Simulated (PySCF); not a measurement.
Computed IR spectrum (relative IR intensity) of a molecule C2H6O2Si2. The structure is a stationary point at PBE0-D3(BJ)/def2-SVP. Other conformers were not sampled. These are PBE0-D3(BJ)/def2-SVP run with PySCF values and carry that method's errors. Frequencies are harmonic and unscaled.

```json
[
 {"ν (cm⁻¹)": "355", "relative intensity": "3.3"},
 {"ν (cm⁻¹)": "439", "relative intensity": "2.5"},
 {"ν (cm⁻¹)": "611", "relative intensity": "12"},
 {"ν (cm⁻¹)": "693", "relative intensity": "4.1"},
 {"ν (cm⁻¹)": "708", "relative intensity": "7.4"},
 {"ν (cm⁻¹)": "734", "relative intensity": "3.9"},
 {"ν (cm⁻¹)": "791", "relative intensity": "15"},
 {"ν (cm⁻¹)": "800", "relative intensity": "4.6"},
 {"ν (cm⁻¹)": "915", "relative intensity": "100"},
 {"ν (cm⁻¹)": "957", "relative intensity": "97"},
 {"ν (cm⁻¹)": "973", "relative intensity": "32"},
 {"ν (cm⁻¹)": "984", "relative intensity": "4.9"},
 {"ν (cm⁻¹)": "1018", "relative intensity": "13"},
 {"ν (cm⁻¹)": "1091", "relative intensity": "43"},
 {"ν (cm⁻¹)": "1134", "relative intensity": "3.0"},
 {"ν (cm⁻¹)": "1367", "relative intensity": "5.8"},
 {"ν (cm⁻¹)": "1832", "relative intensity": "51"},
 {"ν (cm⁻¹)": "2245", "relative intensity": "49"},
 {"ν (cm⁻¹)": "2250", "relative intensity": "12"},
 {"ν (cm⁻¹)": "2261", "relative intensity": "43"},
 {"ν (cm⁻¹)": "2266", "relative intensity": "27"}
]
```

**Question.** Pick the molecule that these values belong to.
A. O[Si@H]1C=C([SiH3])O1
B. O=C1C[SiH2]O[SiH2]1
C. O=C[C@@H]1O[SiH2][SiH2]1
D. C#C[SiH2]O[SiH2]O

**Answer.** B, O=C1C[SiH2]O[SiH2]1
